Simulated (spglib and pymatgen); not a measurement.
Rb$_{3}$YF$_{6}$: one structure

Space group I4/mmm (No. 139); a = b = 7.174 Å, c = 9.646 Å, α = β = γ = 90.00°

```tsv
atom	site	symmetry	x	y	z
Rb	4d	-4m2	0.0000	0.5000	0.2500
Rb	2b	4/mmm	0.0000	0.0000	0.5000
Y	2a	4/mmm	0.0000	0.0000	0.0000
F	8i	m2m.	0.0000	0.3039	0.0000
F	4e	4mm	0.0000	0.0000	0.2304
```

### Question
With the formal charges Rb +1, Y +3, F -1, give the electrostatic site potentials and the Ewald energy per formula unit.

### Answer
Ewald energy -84.06 eV per Rb3YF6 (-8110 kJ/mol). Potentials: Rb (4d) -8.93 V, Rb (2b) -8.37 V, Y (2a) -26.87 V, F (8i) 10.06 V, F (4e) 10.50 V (zero of potential: the cell average). This is the point-charge term alone, without repulsion, polarisation or covalency.

Coordinates from mp-7617 of the Materials Project (computed, not measured). By spglib and pymatgen, symprec 0.01 Å.
